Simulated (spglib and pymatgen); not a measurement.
# CeGa₃Cu: a form to analyse

This cell was written in a non-standard basis with a shifted origin.

```
CeGa3Cu
1.0
    8.81153    -4.64834    -5.32018
   -2.85699    -2.87569     1.09440
   -5.37798     2.58915     0.81835
Ce Cu Ga
1 1 3
Direct
  0.48748   0.61675   0.67921
  0.23748   0.86675   0.67921
  0.10578   0.23505   0.67921
  0.73748   0.36675   0.67921
  0.86918   0.99845   0.67921
```

Question: Reduce this cell to its standard setting and name the space group.

Answer: Tetragonal, point group -42m, Pearson symbol tI10; the primitive cell holds 5 atoms. Sites, in one of the equivalent choices of origin:

Space group I-4m2 (No. 119); a = b = 4.199 Å, c = 10.485 Å, α = β = γ = 90.00°

```tsv
atom	site	symmetry	x	y	z
Ce	2a	-4m2	0.0000	0.0000	0.0000
Ga	4e	2mm.	0.0000	0.0000	0.3817
Ga	2c	-4m2	0.0000	0.5000	0.2500
Cu	2d	-4m2	0.5000	0.0000	0.2500
```

Coordinates from mp-1226613 of the Materials Project (computed, not measured). Analysis: spglib and pymatgen, 0.01 Å.
